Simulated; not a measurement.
# N on Al(100): change of the work function, part 3 of 4

Aim: the work function of Al(100) at several coverages of N (hollow site), and the dipole that each adsorbate carries.

Plane-wave DFT, PBE, built-in PAW.

So far, work function, upper face (eV): step 2 (the clean slab) 4.29; step 3 (37 atoms, coverage 0.111 ML, cell 3x3) 4.18.

## Step 4: Adsorbate added, k-mesh 6×6×1, coverage 0.25 ML

System of this step: Al16N (N/Al(100)). The cell holds 17 atoms: 16 Al and 1 N. Cell: a = 5.728 Å, b = 5.728 Å, c = 24.686 Å, α = 90.0°, β = 90.0°, γ = 90.0°. Vacuum lies along c.

Another coverage, to see how the dipoles act on each other as their distance changes.

Input file input.yaml:

```yaml
crystal:
  lattice:
    - [5.7275649276, 0.0, 0.0]
    - [0.0, 5.7275649276, 0.0]
    - [0.0, 0.0, 24.6858901531]
  atoms:
    - { symbol: Al, position: [0.25, 0.25, 0.364580736] }
    - { symbol: Al, position: [0.0, 0.0, 0.4466114015] }
    - { symbol: Al, position: [0.25, 0.25, 0.5280073845] }
    - { symbol: Al, position: [0.0, 0.0, 0.6111138816] }
    - { symbol: Al, position: [0.25, 0.75, 0.364580736] }
    - { symbol: Al, position: [0.0, 0.5, 0.4466114015] }
    - { symbol: Al, position: [0.25, 0.75, 0.5280073845] }
    - { symbol: Al, position: [0.0, 0.5, 0.6111138816] }
    - { symbol: Al, position: [0.75, 0.25, 0.364580736] }
    - { symbol: Al, position: [0.5, 0.0, 0.4466114015] }
    - { symbol: Al, position: [0.75, 0.25, 0.5280073845] }
    - { symbol: Al, position: [0.5, 0.0, 0.6111138816] }
    - { symbol: Al, position: [0.75, 0.75, 0.364580736] }
    - { symbol: Al, position: [0.5, 0.5, 0.4466114015] }
    - { symbol: Al, position: [0.75, 0.75, 0.5280073845] }
    - { symbol: Al, position: [0.5, 0.5, 0.6111138816] }
    - { symbol: "N", position: [0.25, 0.25, 0.635419264] }
kpoints:
  mp_grid: { grid: [6, 6, 1] }
hamiltonian:
  xc: pbe
scf:
  occupations: { method: fermi_dirac, width: 0.1 }
  convergence: { dr2_threshold: 1.0e-08 }
efield:
  axis: 3
  dipole_correction: true
  ramp_position: 0.97
  ramp_width: 0.06
relax:
  f_tol: 0.02
  max_steps: 60
  constraints: [{ sites: [0, 1, 4, 5, 8, 9, 12, 13] }]
output:
  dos: { projected: true, e_range: [-8, 4] }
  write_potential: true
  write_density: true
  volumetric_format: npy
  elf: true
```

On the command line:

```console
$ dft run input.yaml --threads 2 --pin off --max-ram 4096MiB --backend cpu --events-out ev --progress --plain --runs-dir out
```

Numbers of over 12 decimals in the logs are rounded to 6 here.

Log:

```text
[...]
Crystal: 17 atoms, lattice volume = 809.821 Å³
Basis set: ecut = 420 eV, 15927 PW (Γ), exchange–correlation on 80×80×360 points (8 copies of the dense FFT grid, shifted against one another)
Bands: 44, of which v1, the nominal top of the filled ones, is band 27 counted from 1 (26 counted from 0)
Symmetry: 8 space group operations
[...]
k-points: 10 of 36
[...]
SCF iter   1: F=—  HF=-8980.310031 eV  |F-HF|=—  |Δ(HF+E_count)|=         —  Δρ=2.26e-3  dr2=3.74e-1  ethr=1.77e-3  p=-0.061 e·Å  D=-1.37e-2 V/Å  ΔV_dip=0.34 eV  dr2_dipole=4.15e-2  V_vac-E_F(+/−)=4.57/4.23 eV  ⟨swp⟩=12.3  Hψ=2929  notcnv=0  defer=3
[...]
SCF iter   8: F=-8980.280069 eV  HF=-8980.280069 eV  |F-HF|=1.09e-8  |Δ(HF+E_count)|=   8.25e-8  Δρ=2.32e-7  dr2=6.67e-10  ethr=1.89e-11  p=-0.014 e·Å  D=-3.23e-3 V/Å  ΔV_dip=0.08 eV  dr2_dipole=1.07e-10  V_vac-E_F(+/−)=4.43/4.35 eV  ⟨swp⟩=18.4  Hψ=3115  notcnv=0
SCF 1 converged in 8 iterations: F = -8980.280069 eV  dr2 = 6.67e-10
[...]
relax step   1: F+E_penalty+E_count = -8980.28006909 eV  Δ(F+E_penalty+E_count) = +0.000e0 eV  max|allowed force component| = 1.032e0 eV/Å  Δτ_max = 0.0000 Å  (8 SCF iters, accepted)
[...]
SCF iter   7: F=-8980.402441 eV  HF=-8980.402441 eV  |F-HF|=4.14e-8  |Δ(HF+E_count)|=   3.19e-7  Δρ=9.34e-7  dr2=9.12e-9  ethr=1.89e-11  p=0.009 e·Å  D=2.07e-3 V/Å  ΔV_dip=-0.05 eV  dr2_dipole=4.11e-15  V_vac-E_F(+/−)=4.29/4.35 eV  ⟨swp⟩=16.5  Hψ=3526  notcnv=0
SCF 2 converged in 7 iterations: F = -8980.402441 eV  dr2 = 9.12e-9
[...]
relax step   2: F+E_penalty+E_count = -8980.40244099 eV  Δ(F+E_penalty+E_count) = -1.224e-1 eV  max|allowed force component| = 6.494e-1 eV/Å  Δτ_max = 0.0652 Å  (7 SCF iters, accepted)
SCF iter   1: F=—  HF=-8980.522736 eV  |F-HF|=—  |Δ(HF+E_count)|=         —  Δρ=2.95e-3  dr2=1.30e-1  ethr=1.40e-3  p=0.009 e·Å  D=2.07e-3 V/Å  ΔV_dip=-0.05 eV  dr2_dipole=1.24e-2  V_vac-E_F(+/−)=4.28/4.33 eV  ⟨swp⟩=4.1  Hψ=1253  notcnv=0  defer=12
[...]
SCF iter   8: F=-8980.480155 eV  HF=-8980.480155 eV  |F-HF|=7.67e-9  |Δ(HF+E_count)|=   4.18e-8  Δρ=3.23e-7  dr2=1.47e-9  ethr=1.89e-11  p=0.034 e·Å  D=7.69e-3 V/Å  ΔV_dip=-0.19 eV  dr2_dipole=1.29e-10  V_vac-E_F(+/−)=4.13/4.32 eV  ⟨swp⟩=18.0  Hψ=3170  notcnv=0
SCF 3 converged in 8 iterations: F = -8980.480155 eV  dr2 = 1.47e-9
relax step   3: F+E_penalty+E_count = -8980.48015486 eV  Δ(F+E_penalty+E_count) = -7.771e-2 eV  max|allowed force component| = 2.632e-1 eV/Å  Δτ_max = 0.1665 Å  (8 SCF iters, accepted)
[...]
relax step   4: F+E_penalty+E_count = -8980.54374772 eV  Δ(F+E_penalty+E_count) = -6.359e-2 eV  max|allowed force component| = 1.766e-1 eV/Å  Δτ_max = 0.1942 Å  (8 SCF iters, accepted)
[...]
relax step   5: F+E_penalty+E_count = -8980.56724101 eV  Δ(F+E_penalty+E_count) = -2.349e-2 eV  max|allowed force component| = 4.405e-1 eV/Å  Δτ_max = 0.1940 Å  (8 SCF iters, accepted)
[...]
relax step   6: F+E_penalty+E_count = -8980.57994875 eV  Δ(F+E_penalty+E_count) = -1.271e-2 eV  max|allowed force component| = 8.095e-2 eV/Å  Δτ_max = 0.0681 Å  (7 SCF iters, accepted)
[...]
relax step   7: F+E_penalty+E_count = -8980.58108547 eV  Δ(F+E_penalty+E_count) = -1.137e-3 eV  max|allowed force component| = 1.072e-1 eV/Å  Δτ_max = 0.0267 Å  (7 SCF iters, accepted)
SCF iter   1: F=—  HF=-8980.582320 eV  |F-HF|=—  |Δ(HF+E_count)|=         —  Δρ=4.14e-4  dr2=3.74e-3  ethr=2.86e-5  p=0.045 e·Å  D=1.01e-2 V/Å  ΔV_dip=-0.25 eV  dr2_dipole=5.26e-4  V_vac-E_F(+/−)=4.03/4.28 eV  ⟨swp⟩=2.1  Hψ=1029  notcnv=0  defer=12
[...]
SCF iter   7: F=-8980.582358 eV  HF=-8980.582358 eV  |F-HF|=2.06e-9  |Δ(HF+E_count)|=   2.95e-8  Δρ=1.95e-7  dr2=7.88e-10  ethr=1.89e-11  p=0.045 e·Å  D=1.00e-2 V/Å  ΔV_dip=-0.25 eV  dr2_dipole=1.52e-10  V_vac-E_F(+/−)=4.03/4.28 eV  ⟨swp⟩=9.0  Hψ=2535  notcnv=0
SCF 8 converged in 7 iterations: F = -8980.582358 eV  dr2 = 7.88e-10
relax step   8: F+E_penalty+E_count = -8980.58235755 eV  Δ(F+E_penalty+E_count) = -1.272e-3 eV  max|allowed force component| = 2.441e-3 eV/Å  Δτ_max = 0.0200 Å  (7 SCF iters, accepted)
[...]
SCF converged after 7 iterations
Free energy (F): -8980.582358 eV
[...]
Internal energy: -8980.289054 eV  (E = F + TS)
E sigma→0 (E₀):  -8980.435706 eV
Entropy (-TS):   -0.293303 eV (-17.253 meV/atom)
Fermi energy:    -0.039128 eV
Dipole field:    D = 0.010022 V/Å  (p = 0.044852 e·Å, saw-weighted, corrected)
Work function:   Φ+ = 4.0296 eV   Φ− = 4.2770 eV
[...]
--- Forces (eV/Å), atoms counted from 1 ---
  atom   1  Al     0.00000000     0.00000000    -0.01413757
  atom   2  Al    -0.07367932    -0.07367932     0.04816300
  atom   3  Al    -0.00000000     0.00000000     0.00030187
  atom   4  Al    -0.00130625    -0.00130625     0.00127639
  atom   5  Al     0.00000000     0.00000000    -0.02664524
  atom   6  Al    -0.07367932     0.07367932     0.04816300
  atom   7  Al    -0.00000000     0.00000000    -0.00200023
  atom   8  Al    -0.00130625     0.00130625     0.00127639
  atom   9  Al    -0.00000000     0.00000000    -0.02664524
  atom  10  Al     0.07367932    -0.07367932     0.04816300
  atom  11  Al     0.00000000     0.00000000    -0.00200023
  atom  12  Al     0.00130625    -0.00130625     0.00127639
  atom  13  Al     0.00000000     0.00000000    -0.12219921
  atom  14  Al     0.07367932     0.07367932     0.04816300
  atom  15  Al    -0.00000000     0.00000000    -0.00199099
  atom  16  Al     0.00130625     0.00130625     0.00127639
  atom  17  N      0.00000000     0.00000000    -0.00244083
  max |Σ_I F_I| component: 1.00e-7 eV/Å
--- Band table (eV; the first three rows and the last of 10) ---
  k-point 0: bands = [... 23 lower, -1.2011, -0.8628, -0.5102, -0.5102, -0.0913, 0.1509, 0.1509, 0.1810, ... 13 higher]
  k-point 1: bands = [... 23 lower, -0.9545, -0.7389, -0.6235, -0.1548, -0.0357, 0.0400, 0.4368, 0.7030, ... 13 higher]
  k-point 2: bands = [... 23 lower, -1.0909, -0.6368, 0.0004, 0.0554, 0.2612, 0.6475, 1.0056, 1.2036, ... 13 higher]
  k-point 9: bands = [... 23 lower, -0.2462, -0.0135, 0.0222, 0.0222, 0.7909, 0.8254, 0.9452, 1.0048, ... 13 higher]
--- Relaxed structure (8 steps of the walk, 8 accepted, 0 SCFs on fresh bases) ---
  F+E_penalty+E_count = -8980.58235755 eV   max|allowed force component| = 2.441e-3 eV/Å
  atoms:
    - { symbol: Al, position: [0.25, 0.25, 0.364581] }
    - { symbol: Al, position: [0.0, 0.0, 0.446611] }
    - { symbol: Al, position: [0.25, 0.25, 0.530331] }
    - { symbol: Al, position: [-0.00696802, -0.00696802, 0.611763] }
    - { symbol: Al, position: [0.25, 0.75, 0.364581] }
    - { symbol: Al, position: [0.0, 0.5, 0.446611] }
    - { symbol: Al, position: [0.25, 0.75, 0.527042] }
    - { symbol: Al, position: [-0.00696802, 0.506968, 0.611763] }
    - { symbol: Al, position: [0.75, 0.25, 0.364581] }
    - { symbol: Al, position: [0.5, 0.0, 0.446611] }
    - { symbol: Al, position: [0.75, 0.25, 0.527042] }
    - { symbol: Al, position: [0.506968, -0.00696802, 0.611763] }
    - { symbol: Al, position: [0.75, 0.75, 0.364581] }
    - { symbol: Al, position: [0.5, 0.5, 0.446611] }
    - { symbol: Al, position: [0.75, 0.75, 0.525276] }
    - { symbol: Al, position: [0.506968, 0.506968, 0.611763] }
    - { symbol: N, position: [0.25, 0.25, 0.613775] }
```

Run time: 2.1 min. Hardware: 2 threads of Arm Neoverse V1, shared host; peak memory 0.98 GiB.

Step by step:

```csv
step,energy less that of the first step (eV),largest force component (eV/Å)
1,0.0000,1.0323
2,-0.1224,0.6494
3,-0.2001,0.2632
4,-0.2637,0.1766
5,-0.2872,0.4405
6,-0.2999,0.0810
7,-0.3010,0.1072
8,-0.3023,0.0024
```

The run keeps the 8 symmetry operations that it works with, so distortions that break them were not tested.

The atoms that moved most (Å):

```csv
atom,dx,dy,dz,length
N17,0.000,0.000,-0.534,0.534
Al15,0.000,0.000,-0.067,0.067
Al16,0.040,0.040,0.016,0.059
Al8,-0.040,0.040,0.016,0.059
Al12,0.040,-0.040,0.016,0.059
Al4,-0.040,-0.040,0.016,0.059
Al3,0.000,0.000,0.057,0.057
Al11,0.000,0.000,-0.024,0.024
```

The relaxed structure:

```cif
data_structure
_symmetry_space_group_name_H-M 'P 1'
_symmetry_Int_Tables_number 1
_cell_length_a 5.7276
_cell_length_b 5.7276
_cell_length_c 24.6859
_cell_angle_alpha 90.000
_cell_angle_beta 90.000
_cell_angle_gamma 90.000
_cell_volume 809.82
loop_
_atom_site_label
_atom_site_type_symbol
_atom_site_fract_x
_atom_site_fract_y
_atom_site_fract_z
_atom_site_occupancy
Al1 Al 0.25000 0.25000 0.36458 1
Al2 Al 0.00000 0.00000 0.44661 1
Al3 Al 0.25000 0.25000 0.53033 1
Al4 Al 0.99303 0.99303 0.61176 1
Al5 Al 0.25000 0.75000 0.36458 1
Al6 Al 0.00000 0.50000 0.44661 1
Al7 Al 0.25000 0.75000 0.52704 1
Al8 Al 0.99303 0.50697 0.61176 1
Al9 Al 0.75000 0.25000 0.36458 1
Al10 Al 0.50000 0.00000 0.44661 1
Al11 Al 0.75000 0.25000 0.52704 1
Al12 Al 0.50697 0.99303 0.61176 1
Al13 Al 0.75000 0.75000 0.36458 1
Al14 Al 0.50000 0.50000 0.44661 1
Al15 Al 0.75000 0.75000 0.52528 1
Al16 Al 0.50697 0.50697 0.61176 1
N17 N 0.25000 0.25000 0.61377 1
```

Numbers from this step:

- energy at zero smearing: -8980.4357 eV
- work function, upper face: 4.030 eV
- work function, lower face: 4.277 eV
- dipole along the normal: 0.04485 e·Å
- step between the vacuum levels: -0.2474 eV

The density of states has structure finer than the step of the table below, so its rows give means over 0.25 eV, whole bins alone (the curve runs from -8 to 1.98 eV). Peaks (eV: height): -5.380: 15.9, -3.610: 25.1, -2.710: 23.4, -2.020: 19.5, -0.540: 20.5, 0.000: 15.3, 0.990: 21.0.

Table of density of states by energy, zero at the Fermi level; means over each step:

energy (eV), density of states (states/eV a cell) and a bar from the least value:
```
    -7.75        2.5 
    -7.50        5.1 #########
    -7.25        3.7 ####
    -7.00        5.9 ###########
    -6.75        3.9 #####
    -6.50        5.5 ##########
    -6.25        2.9 #
    -6.00        5.0 ########
    -5.75        4.6 #######
    -5.50        6.2 ############
    -5.25        6.1 ############
    -5.00        4.9 ########
    -4.75        4.7 #######
    -4.50        6.4 #############
    -4.25        4.1 #####
    -4.00        5.4 ##########
    -3.75        4.5 #######
    -3.50        8.2 ###################
    -3.25        4.4 ######
    -3.00        4.9 ########
    -2.75        9.1 #####################
    -2.50        5.9 ###########
    -2.25        7.1 ###############
    -2.00        8.5 ####################
    -1.75        3.9 #####
    -1.50        5.6 ##########
    -1.25        6.3 #############
    -1.00        7.2 ###############
    -0.75        7.7 #################
    -0.50        9.7 #######################
    -0.25        5.2 #########
     0.00       10.8 ###########################
     0.25        7.7 #################
     0.50        5.5 ##########
     0.75        4.7 #######
     1.00       11.7 ##############################
     1.25        8.5 ####################
     1.50        6.5 #############
     1.75        7.0 ###############
```

Projected DOS per atom over height of the atomic layer and energy from the Fermi level. Layers: Al4 Al4 Al4 Al4N from below.

Ten even steps from '0' (0.11 states/eV) to '9' (0.59 states/eV), each cell a mean:
```
6545
7786
9447
7344
9768
9686
8356
7334
6544
7644
7565
4223
5557
3432
3446
2135
4556
1323
2323
1336
1324
0111
```
Columns: height of the atomic layer (Å) from 9 to 15.1; rows upwards: energy from the Fermi level (eV) from -7.96 to 1.95.

Electrostatic potential energy in the ca plane at fractional y = 0.250, with atoms of Al and N within 0.2 Å of it. With pseudopotentials it is smooth inside the atoms' cores, unlike the true potential.

Ten even steps from '0' (-19 eV) to '9' (4 eV), each cell a mean:
```
99987667888788876678877789999999999999999999
99862114788888621147888889999999999999999999
99730320588987313205889999999999999999999999
98621540479986125404899999999999999999999999
99730220588887302215889999999999999999999999
99863114788888631247888889999999999999999999
99987667888788876678877789999999999999999999
99987778887788887778877789999999999999999999
99875346788888754357877789999999999999999999
99741102688888510015731279999999999999999999
98721540478987314403400049999999999999999999
98721540478987314403400049999999999999999999
99741002688888510015730279999999999999999999
99875346788888754457877789999999999999999999
99988778887788887788877789999999999999999999
```
Columns run along c (16.0 Å, from fractional 0.29 to 0.94 of the cell; values clipped at the 3rd and 97th percentile), rows up along a (5.7 Å). Atoms in or near the plane, at fractional coordinates: Al at (0.36, 0.25), Al at (0.53, 0.25), Al at (0.36, 0.75), Al at (0.53, 0.75), N at (0.61, 0.25).

ELF in the ca plane at fractional y = 0.250, with atoms of Al and N within 0.2 Å of it. It is the smooth field of the valence electrons, not physical close to the nuclei.

Ten even steps from '0' (0.00) to '9' (0.81), each cell a mean:
```
24689987777766778886444432100000000000000000
36898667665556765687544443210000000000000000
47984113543345520147544433210000000000000000
58982422543335402126543333210000000000000000
47984113543345521147544433210000000000000000
36898667665556765687544443210000000000000000
24689987777766778886444432100000000000000000
24689987777776778864334432100000000000000000
35899887766666777653467763100000000000000000
47997335654446752125799995200000000000000000
58983312543235611017984797310000000000000000
58983322543235611117984797310000000000000000
47997335654446752125799995200000000000000000
35899987766666787653467763100000000000000000
24689987777776778864334432100000000000000000
```
Columns run along c (16.0 Å, from fractional 0.29 to 0.94 of the cell), rows up along a (5.7 Å). Atoms in or near the plane, at fractional coordinates: Al at (0.36, 0.25), Al at (0.53, 0.25), Al at (0.36, 0.75), Al at (0.53, 0.75), N at (0.61, 0.25).

Valence density in the ca plane at fractional y = 0.250, with atoms of Al and N within 0.2 Å of it. It is the smooth field of the valence electrons, not physical close to the nuclei.

Ten steps, logarithmic in the rise over the least value, from '0' (0.0 e/Å³) to '9' (3.4 e/Å³), each cell a mean:
```
01233444444444444443333322100000000000000000
01233444433334444444333321100000000000000000
01233233433333432334333221100000000000000000
01333223333333332234333221100000000000000000
01233233433333432334333221100000000000000000
01233444433334444444333321100000000000000000
01233444444444444443333322100000000000000000
01233444444444444433344432100000000000000000
01234444443333444444456542100000000000000000
01233334433333443334678863100000000000000000
01333223433333432235799974200000000000000000
01333223433333432235799974200000000000000000
01233334433333443334678763100000000000000000
01234444443333444444455542100000000000000000
01233444444444444433344432100000000000000000
```
Columns run along c (16.0 Å, from fractional 0.29 to 0.94 of the cell), rows up along a (5.7 Å). Atoms in or near the plane, at fractional coordinates: Al at (0.36, 0.25), Al at (0.53, 0.25), Al at (0.36, 0.75), Al at (0.53, 0.75), N at (0.61, 0.25).

The relaxation took 8 steps and lowered the energy by 0.30 eV; the largest force on the free atoms ends at 0.0024 eV/Å.

By hand: a sheet of dipoles makes a step −p/(ε₀A) in the electron's potential. With e/ε₀ = 180.95 V·Å, p = 0.04485 e·Å and A = 32.80 Å², that is −180.95 × (0.04485) / 32.80 = -0.247 eV, and the two vacuum levels of the run differ by -0.247 eV.

The covered face has 4.03 eV, -0.26 eV against the clean one; the bare back face has moved by -0.02 eV, a measure of how thin the slab is. The added atoms end 0.0 Å over the highest substrate atom on average, so this is no overlayer any more.

## Step 5: The covered slab, k-mesh 6×6×1, coverage 0.5 ML

System of this step: Al8N (N/Al(100)). The cell holds 18 atoms: 16 Al and 2 N. Its edges and angles: a = 5.728 Å, b = 5.728 Å, c = 24.686 Å, α = 90.0°, β = 90.0°, γ = 90.0°. Vacuum lies along c.

Another coverage, to see how the dipoles act on each other as their distance changes.

input.yaml, as its differences from that of step 4:

```diff
@@ -23,2 +23,3 @@
     - { symbol: "N", position: [0.25, 0.25, 0.635419264] }
+    - { symbol: "N", position: [0.75, 0.75, 0.635419264] }
 kpoints:
```

Log:

```text
[...]
Crystal: 18 atoms, lattice volume = 809.821 Å³
Basis set: ecut = 420 eV, 15927 PW (Γ), exchange–correlation on 80×80×360 points (8 copies of the dense FFT grid, shifted against one another)
Bands: 47, of which v1, the nominal top of the filled ones, is band 29 counted from 1 (28 counted from 0)
Symmetry: 16 space group operations
[...]
- { symbol: Al, position: [0.25, 0.75, 0.533406] }
    - { symbol: Al, position: [0, 0.5, 0.613297] }
[...]
- { symbol: Al, position: [0.75, 0.75, 0.364581] }
    - { symbol: Al, position: [0.5, 0.5, 0.446611] }
    - { symbol: Al, position: [0.75, 0.75, 0.530671] }
    - { symbol: Al, position: [0.5, 0.5, 0.613297] }
    - { symbol: N, position: [0.25, 0.25, 0.631116] }
    - { symbol: N, position: [0.75, 0.75, 0.631116] }
[key lines of the parts left out:]
SCF converged after 7 iterations
Free energy (F): -9364.486959 eV
Fermi energy:    0.094640 eV
Dipole field:    D = 0.018858 V/Å  (p = 0.084396 e·Å, saw-weighted, corrected)
Work function:   Φ+ = 3.9056 eV   Φ− = 4.3711 eV
```

Elapsed: 86 s, on 2 threads; peak memory 1 GiB.

Step by step:

```csv
step,energy less that of the first step (eV),largest force component (eV/Å)
1,0.0000,0.6939
2,-0.1407,0.3062
3,-0.1632,0.0891
4,-0.1685,0.0216
5,-0.1692,0.0019
```

The run keeps the 16 symmetry operations that it works with, so distortions that break them were not tested.

The atoms that moved most (Å):

```csv
atom,dx,dy,dz,length
Al7,0.000,0.000,0.133,0.133
Al11,0.000,0.000,0.133,0.133
N18,0.000,0.000,-0.106,0.106
N17,0.000,0.000,-0.106,0.106
Al15,0.000,0.000,0.066,0.066
Al3,0.000,0.000,0.066,0.066
Al12,0.000,0.000,0.054,0.054
Al16,0.000,0.000,0.054,0.054
```

The relaxed structure:

```cif
data_structure
_symmetry_space_group_name_H-M 'P 1'
_symmetry_Int_Tables_number 1
_cell_length_a 5.7276
_cell_length_b 5.7276
_cell_length_c 24.6859
_cell_angle_alpha 90.000
_cell_angle_beta 90.000
_cell_angle_gamma 90.000
_cell_volume 809.82
loop_
_atom_site_label
_atom_site_type_symbol
_atom_site_fract_x
_atom_site_fract_y
_atom_site_fract_z
_atom_site_occupancy
Al1 Al 0.25000 0.25000 0.36458 1
Al2 Al 0.00000 0.00000 0.44661 1
Al3 Al 0.25000 0.25000 0.53067 1
Al4 Al 0.00000 0.00000 0.61330 1
Al5 Al 0.25000 0.75000 0.36458 1
Al6 Al 0.00000 0.50000 0.44661 1
Al7 Al 0.25000 0.75000 0.53341 1
Al8 Al 0.00000 0.50000 0.61330 1
Al9 Al 0.75000 0.25000 0.36458 1
Al10 Al 0.50000 0.00000 0.44661 1
Al11 Al 0.75000 0.25000 0.53341 1
Al12 Al 0.50000 0.00000 0.61330 1
Al13 Al 0.75000 0.75000 0.36458 1
Al14 Al 0.50000 0.50000 0.44661 1
Al15 Al 0.75000 0.75000 0.53067 1
Al16 Al 0.50000 0.50000 0.61330 1
N17 N 0.25000 0.25000 0.63112 1
N18 N 0.75000 0.75000 0.63112 1
```

(Part 3 of 4 ends here.)

[Logs are printed without paths, hosts, clocks, repeated set-up lines and the standing remarks that a program may print on its own settings, such as how far it seeks lower states.]

[Hosts, paths, dates, database ids (printed as entryN), source tags and the programs' standing remarks are cut or masked in the printed files.]

[Maps of the electrostatic potential energy from the program leave out the sawtooth potential of an applied field or a dipole correction, so their vacuum need not be flat; planar profiles and work functions include it.]

[The density of states shown here was stored with 400 of the rows of the run's finer table, so its peaks can read low, often by over a quarter, or be missed, and its means over a window can be off by a tenth or more.]
